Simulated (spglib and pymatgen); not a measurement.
# Eu2Zn2As3: one structure

The cell below is in an arbitrary setting: basis, origin, orientation and order of atoms are not standard.

```xyz
14
Lattice="7.0926 0.0000 -9.6093 8.0231 -2.1400 0.0000 -7.0926 -4.2800 9.6093" Properties=species:S:1:pos:R:3 pbc="T T T"
As     9.1500    -2.3981    -6.6916
As    -3.9780    -4.5381     6.8675
As     0.3009    -4.5381     6.2159
As    -2.1631    -2.3981     3.6729
As     3.8723    -4.5381    -0.2769
As     7.6165    -2.3981     0.3747
Eu     4.8491    -2.3981     1.7157
Eu     1.4410    -2.3981    -1.0198
Eu     3.0684    -4.5381     4.8749
Eu     5.5459    -2.3981    -1.9988
Zn     1.9294    -4.5381     1.5104
Zn    -2.0351    -4.5381     5.0802
Zn    -0.4118    -2.3981     1.8259
Zn     7.3987    -2.3981    -4.8445
```

Problem. What is the symmetry of this crystal? Give space group, standard cell and sites.

Solution. Monoclinic, point group 2/m, Pearson symbol mS28; the primitive cell holds 14 atoms. Sites, in one of the equivalent choices of origin:

Space group C2/m (No. 12); a = 16.0463 Å, b = 4.2800 Å, c = 11.9433 Å, α = 90.00°, β = 126.43°, γ = 90.00°

```tsv
atom	site	symmetry	x	y	z
Eu	4i	m	0.2672	0.0000	0.6644
Eu	4i	m	0.3946	0.0000	0.0509
Zn	4i	m	0.0414	0.0000	0.3142
Zn	4i	m	0.4100	0.0000	0.3471
As	4i	m	0.0803	0.0000	0.1282
As	4i	m	0.1564	0.0000	0.8039
As	4i	m	0.3859	0.0000	0.5393
```

The structure is the DFT-relaxed one (GGA, GGA+U or r2SCAN) of Materials Project entry mp-1104456. (spglib and pymatgen; tolerance 0.01 Å.)
